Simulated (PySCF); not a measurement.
C₂H₂, singlet, geometry from GFN2-xTB. Base run: PBE0/aug-cc-pVDZ, polarisability (PySCF).

Here is a job for PySCF.
```python
from pyscf import gto, scf, dft
from pyscf.prop import polarizability

mol = gto.M(
    atom='''
C    -0.42041092    0.04841088    0.19204687
C     0.74034848   -0.08525213   -0.33819676
H    -0.63315178    0.74070064    0.99469091
H    -1.28647360   -0.51965318   -0.11779160
''',
    basis='aug-cc-pvdz',
    verbose=4,
)

mf = dft.RKS(mol)
mf.xc = 'pbe0'
mf.kernel()
alpha = mf.Polarizability().polarizability()[2, 2]
print('alpha_zz =', alpha)
```

The base run was repeated with changes; each row names its change, and settings that it needs were set with it.

| change | alpha_zz (bohr³) | basis functions |
|---|---|---|
| base | 22.47 | 64 |
| basis = cc-pVTZ | 19.01 | 88 |
| finite field (a.u.) = 0.005; conv_tol = 1e-11 | 22.48 | 64 |
| basis = 6-31+G* | 19.65 | 40 |
| basis = 6-31G* | ___ | ___ |
| functional = hf | ___ | 64 |
| finite field (a.u.) = 2e-4; conv_tol = 1e-11 | 22.47 | 64 |
| basis = def2-SVPD | 21.62 | 56 |
| basis = def2-TZVP | 20.02 | 74 |
| basis = cc-pVDZ | 16.07 | 38 |
| finite field (a.u.) = 2e-4; conv_tol = 1e-6 | 7.27 | 64 |
| basis = def2-TZVPD | 22.50 | 92 |

Q: Some entries are withheld; supply them.

A: 
- basis = 6-31G*, alpha_zz (bohr³): 14.72
- basis = 6-31G*, basis functions: 32
- functional = hf, alpha_zz (bohr³): 21.79

Finite-field rows take the second difference of the energy in a field along z; a small field with loose convergence shows SCF noise divided by the square of the field, and a large one adds hyperpolarisability.
